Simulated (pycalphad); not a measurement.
Source of the numbers: pycalphad with the COST 507 light-alloy database (1999); pressure 1 atm. These are 1990s assessments: newer ones move some temperatures and phases. Amounts are mole fractions of atoms.

**Question.** Give the equilibrium state of Ce-14.5Al (at.%) at 560 K.

**Answer.** AL_CEND3H, fraction 0.580, with 25.0 Al at.%; FCC_A1, fraction 0.420, with <0.01 Al at.%.

**Question.** Give the equilibrium state of Ce-14.5Al (at.%) at 480 K.

**Answer.** AL_CEND3L, fraction 0.580, with 25.0 Al at.%; FCC_A1, fraction 0.420, with <0.01 Al at.%.

Database names, with the compositions (at.%) that they take in these runs: AL_CEND3H: Ce 75 Al 25; AL_CEND3L: Ce 75 Al 25. FCC_A1 is fcc.
